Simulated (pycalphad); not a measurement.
An equivalent pycalphad script:

```python
from pycalphad import Database, equilibrium, calculate, variables as v
import numpy as np
db = Database('COST507.tdb')
comps = ['MG', 'CU', 'FE', 'AL', 'VA']
phases = ['AL13FE4', 'AL2FE', 'AL5FE2', 'AL5FE4', 'ALCU_DELTA', 'ALCU_EPSILON', 'ALCU_ETA', 'ALCU_PRIME', 'ALCU_THETA', 'ALCU_ZETA', 'ALMG_BETA', 'ALMG_EPS', 'ALMG_GAMMA', 'BCC_B2', 'CUMG2', 'FCC_A1', 'GAMMA_D83', 'GAMMA_H', 'HCP_A3', 'LAVES_C15', 'LAVES_C36', 'LIQUID', 'QPHASE', 'SPHASE', 'TAU', 'VPHASE']
eq = equilibrium(db, comps, phases, {v.X('CU'): 0.03, v.X('FE'): 0.0023, v.X('AL'): 0.0059, v.T: np.arange(1650, 349, -40), v.P: 101325, v.N: 1}, output=['HM', 'SM'])
```

Source of the numbers: pycalphad with the COST 507 light-alloy database (1999); pressure 1 atm. No gas phase is included, though pure Mg would boil below 1650 K. These are 1990s assessments: newer ones move some temperatures and phases. The system is extrapolated from its subsystems; higher-order compounds may be missing. Phase fractions are per mole of atoms. Diffusion is slow at the low end, where real alloys seldom reach equilibrium.

Results at three of the temperatures:

```
T = 1250.00 K, P = 101325 Pa, N = 1 mol of atoms
G = -69387 J/mol, H = 36580 J/mol, S = 84.77 J/(mol K)  (SER reference)
chemical potentials (J/mol): Mg -67479, Cu -121513, Fe -68727, Al -115526
phase             fraction      x(Mg)      x(Cu)      x(Fe)      x(Al)
LIQUID              0.9977     0.9640     0.0301   0.000611     0.0053
BCC_B2              0.0023     0.0013   0.000222     0.7477     0.2508
```

```
T = 930.00 K, P = 101325 Pa, N = 1 mol of atoms
G = -43813 J/mol, H = 25553 J/mol, S = 74.59 J/(mol K)  (SER reference)
chemical potentials (J/mol): Mg -42155, Cu -88857, Fe -51964, Al -81906
phase             fraction      x(Mg)      x(Cu)      x(Fe)      x(Al)
LIQUID              0.9963     0.9653     0.0301   1.56e-05     0.0045
BCC_B2              0.0037   0.000171   5.37e-05     0.6252     0.3745
```

```
T = 490.00 K, P = 101325 Pa, N = 1 mol of atoms
G = -18391 J/mol, H = 3925 J/mol, S = 45.54 J/(mol K)  (SER reference)
chemical potentials (J/mol): Mg -17331, Cu -45241, Fe -40014, Al -46257
phase             fraction      x(Mg)      x(Cu)      x(Fe)      x(Al)
HCP_A3              0.9119     0.9999   5.38e-06   1.17e-13   5.87e-05
CUMG2               0.0664     0.6667     0.3333       none       none
LAVES_C15           0.0173     0.3335     0.4563       none     0.2102
BCC_B2              0.0045   6.11e-08   6.44e-07     0.5087     0.4913
```

Changes of the phase set, refined by bisection:

```
T (K)                                  phases above                                 phases below
------  -------------------------------------------  -------------------------------------------
1449.6                                       liquid                                 bcc + liquid
1268.5                                 bcc + liquid                    ordered bcc (B2) + liquid
895.2                     ordered bcc (B2) + liquid              ordered bcc (B2) + hcp + liquid
765.8               ordered bcc (B2) + hcp + liquid  ordered bcc (B2) + hcp + LAVES_C15 + liquid
754.3   ordered bcc (B2) + hcp + LAVES_C15 + liquid   ordered bcc (B2) + CUMG2 + hcp + LAVES_C15
```

Database names, with the compositions (at.%) that they take in these runs: CUMG2: Mg 67 Cu 33; LAVES_C15: Cu 45-47 Mg 33 Al 19-22. BCC_B2 is ordered bcc (B2); HCP_A3 is hcp. An entry "none" or "no" means that the model of the phase leaves that element out.
